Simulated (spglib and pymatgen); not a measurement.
Space group C2/c (No. 15); a = 9.929 Å, b = 9.039 Å, c = 5.320 Å, α = γ = 90.00°, β = 105.78°

| atom | site | symmetry | x | y | z |
|---|---|---|---|---|---|
| Ca | 4e | 2 | 0.0000 | 0.2966 | 0.2500 |
| Co | 4e | 2 | 0.0000 | 0.0938 | 0.7500 |
| Si | 8f | 1 | 0.2871 | 0.0925 | 0.2311 |
| O | 8f | 1 | 0.1500 | 0.4816 | 0.0045 |
| O | 8f | 1 | 0.3622 | 0.2484 | 0.3231 |
| O | 8f | 1 | 0.1173 | 0.0888 | 0.1463 |

Problem. List the strongest reflections for Mo Kα radiation (λ = 0.71073 Å).

Solution. Simulated powder pattern, Mo Kα, λ = 0.71073 Å (kinematic, ideal powder, no thermal factors, no anomalous dispersion; the 30 strongest lines at most, above 1 %, up to 2θ = 45°):

```tsv
2θ (°)	d (Å)	I/Imax (%)	hkl
6.20	6.566	28	(110)
8.53	4.777	12	(200)
12.43	3.283	8.8	(220)
13.46	3.033	100	(-2 2 1)
13.59	3.004	40	(310)
13.88	2.941	10	(-3 1 1)
15.72	2.598	38	(-1 3 1)
15.96	2.560	43	(002)
15.99	2.555	48	(221)
18.20	2.247	16	(112)
18.90	2.164	28	(-3 3 1)
19.10	2.142	15	(-4 2 1)
20.01	2.046	15	(-4 0 2)
20.09	2.037	12	(202)
21.69	1.889	7.2	(331)
23.08	1.776	19	(150)
24.85	1.652	19	(-5 3 1)
24.95	1.645	21	(-2 2 3)
26.13	1.572	8.1	(350)
26.42	1.555	7.4	(-6 0 2)
26.53	1.549	8.2	(402)
26.99	1.523	18	(-1 3 3)
27.29	1.506	6.9	(060)
28.44	1.447	23	(531)
28.82	1.428	12	(-3 5 2)
28.86	1.426	7.5	(152)
30.45	1.353	8.9	(-7 1 2)
31.77	1.298	9.2	(062)
32.60	1.266	10	(352)
38.08	1.089	8.1	(750)
```

The structure is the DFT-relaxed one (GGA, GGA+U or r2SCAN) of Materials Project entry mp-18894. By spglib and pymatgen, symprec 0.01 Å.
